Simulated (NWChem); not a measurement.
System: CHF₂NO₂Si; SMILES O=C=N[Si](O)(F)F

```xyz
8

O     -0.0977    -3.2871    -0.0020
C     -0.0552    -2.1254    -0.0012
N     -0.0072    -0.9274    -0.0002
Si     0.0156     0.7529     0.0005
O     -1.5140     1.3002     0.0247
F      0.8459     1.2850     1.2638
F      0.8058     1.2875    -1.2873
H     -1.6674     2.2496     0.0213
```
Atoms are numbered in this order, from 1.

Results from NWChem. The geometry was optimised at PBE0/def2-SVP. Level: PBE0/def2-SVP with SMD (1 M gas to 1 M solution), gas-phase geometry. Reactions with the solvent are ignored.

| solvent | dielectric constant | solvation free energy (kcal/mol) | cavity-dispersion-structure term (kcal/mol) | dipole in solution (D) |
|---|---|---|---|---|
| water | 78.4 | -1.9 | 6.7 | 2.69 |
| 1-propanol | 20.5 | -3.8 | 4.1 | 2.64 |
| chloroform | 4.71 | -3.7 | 1.4 | 2.46 |
| acetonitrile | 35.7 | -4.7 | 0.9 | 2.49 |
| N,N-dimethylformamide | 37.2 | -4.9 | -0.1 | 2.44 |
